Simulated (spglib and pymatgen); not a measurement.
```cif
data_B2Co8Sm2
_chemical_formula_sum 'Sm2 Co8 B2'
_space_group_name_H-M_alt 'P6/mmm'
_space_group_IT_number 191
_space_group_name_Hall '-P 6 2'
_cell_length_a 5.05391
_cell_length_b 5.05391
_cell_length_c 6.82150
_cell_angle_alpha 90.000
_cell_angle_beta 90.000
_cell_angle_gamma 120.000
loop_
_atom_site_label
_atom_site_type_symbol
_atom_site_symmetry_multiplicity
_atom_site_Wyckoff_symbol
_atom_site_fract_x
_atom_site_fract_y
_atom_site_fract_z
_atom_site_occupancy
Sm1 Sm 1 a 0.00000 0.00000 0.00000 1
Sm2 Sm 1 b 0.00000 0.00000 0.50000 1
Co1 Co 2 c 0.33333 0.66667 0.00000 1
Co2 Co 6 i 0.50000 0.50000 0.28859 1
B1 B 2 d 0.33333 0.66667 0.50000 1
```

### Question
Do the factor-group analysis of the Γ-point phonons.

### Answer
Point group 6/mmm, 12 atoms in the primitive cell, 36 modes. Γ = A1g + 3B1g + B2g + 2E1g + 3E2g + 5A2u + B1u + B2u + 6E1u + E2u. Acoustic: A2u + E1u. IR active: 4A2u + 5E1u. Raman active: A1g + 2E1g + 3E2g. Silent: 3B1g + B2g + B1u + B2u + E2u. (Labels as in phonopy's character tables, standard setting.)

Structure: Materials Project mp-1102597, relaxed with DFT. Worked out with spglib and pymatgen to 0.01 Å.
